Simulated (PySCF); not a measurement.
Gas-phase reaction: 2 SnF3 + 4 H + Br2 ⇌ 2 SnH2F2 + 2 BrF

Method: PySCF energies plus ideal-gas RRHO corrections (1 bar). † marks an energy on the PBE0/def2-TZVP geometry and frequencies. CCSD(T) freezes the core. Open shells (unrestricted): SnF3 (multiplicity 2), H (multiplicity 2); the rest are closed-shell singlets. Sn: scalar-relativistic def2 core potential, no spin-orbit coupling. Br: all electrons, no relativistic terms. SnF3, SnH2F2: computed as isolated molecules; such fragments, hydroxides, amides, oligomers or adducts are transient or little studied in the gas. CCSD(T) isn't extrapolated to the basis-set limit.

CCSD(T)/def2-SVP† gives ΔH°(298 K) = -552 kJ.

**Question.** What do CCSD(T)/def2-TZVPP†, LDA/def2-TZVP†, ωB97X-V/def2-TZVP† give?

**Answer.** CCSD(T)/def2-TZVPP†: -593 kJ; LDA/def2-TZVP†: -646 kJ; ωB97X-V/def2-TZVP†: -586 kJ. For scale, ΔH°(298 K) is -552 kJ at this level, -580 kJ at ωB97M-V/def2-TZVP†, and runs from -646 to -321 kJ over the 17 levels computed.
